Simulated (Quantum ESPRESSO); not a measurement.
```xyz
10
Lattice="0.0000 5.6834 5.6834 5.6834 0.0000 5.6834 5.6834 5.6834 0.0000" Properties=species:S:1:pos:R:3 pbc="T T T"
Rb     8.5251     8.5251     8.5251
Rb     2.8417     2.8417     2.8417
In     5.6834     5.6834     5.6834
Ga     0.0000     0.0000     0.0000
Br     2.9534     5.6834     5.6834
Br     8.4133     5.6834     5.6834
Br     5.6834     2.9534     5.6834
Br     5.6834     8.4133     5.6834
Br     5.6834     5.6834     2.9534
Br     5.6834     5.6834     8.4133
```
The cell comes from the Materials Project (a computed structure). It is Rb2InGaBr6 in Fm-3m; whether this form has been observed was not checked. Stability against distortions was not tested.

A lattice sum over point charges, one formal value an element (Rb +1, In +1, Ga +3, Br -1), with no Sternheimer factor, costs far less than a self-consistent run. Taken along the main axis of each site's self-consistent tensor, it gives:

```tsv
site	V along that axis, point charges (a.u.)
Br (atoms 5, 6, 7, 8, 9, 10)	0.032
```

How do the values of a PBE PAW density (pw.x of a modified build of Quantum ESPRESSO, JTH datasets) with the all-electron reconstruction of Petrilli and co-workers compare?


```
site  Vzz, PAW (a.u.)  PAW over point charges
----  ---------------  ----------------------
Br              3.072                      97
```
  Cores are frozen. Against all-electron runs on small test molecules, this scheme's |Vzz| missed by −5 % on Br.
